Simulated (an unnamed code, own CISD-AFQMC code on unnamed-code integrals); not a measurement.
HBO, SMILES `B=O` (excited triplet) (charge 0, multiplicity 3). This triplet is an excited state, 5.04 eV above the relaxed singlet at the level composite: frozen-core CCSD(T) with HF/cc-pV5Z and the correlation energy extrapolated as X^-3 from cc-pVQZ and cc-pV5Z, plus phaseless AFQMC minus CCSD(T) in cc-pVTZ // B3LYP-D3(BJ)/def2-TZVP (unnamed code).

Cartesian coordinates (Å):
```xyz
3

B     -0.0640     0.5026     0.0000
O      1.0661    -0.2214     0.0000
H     -1.0021    -0.2812     0.0000
```
Charge 0, spin multiplicity 3.

Frozen-core energies in cc-pVDZ from the unnamed code at a geometry from B3LYP-D3(BJ)/def2-TZVP; the HF reference has <S^2> = 2.01 and the T1 diagnostic is 0.033.

```
level    energy (Ha)
-------  -----------
HF        -100.04556
MP2       -100.24599
CCSD      -100.27271
CCSD(T)   -100.27849
```

Question: Estimate the energies of CCSDT, phaseless AFQMC, CISD trial (own CISD-AFQMC code on the unnamed code integrals; ±0.37 mHa) and CCSDT(Q), and give each level's difference from CCSDT(Q).

Answer: 
| level | energy (Ha) | difference from CCSDT(Q) (mHa) |
|---|---|---|
| MP2 | -100.24599 | 34.42 |
| CCSD | -100.27271 | 7.70 |
| CCSD(T) | -100.27849 | 1.92 |
| CCSDT | -100.27990 | 0.51 |
| phaseless AFQMC, CISD trial (own CISD-AFQMC code on the unnamed code integrals; ±0.37 mHa) | -100.28015 | 0.26 |
| CCSDT(Q) | -100.28041 | 0.00 |
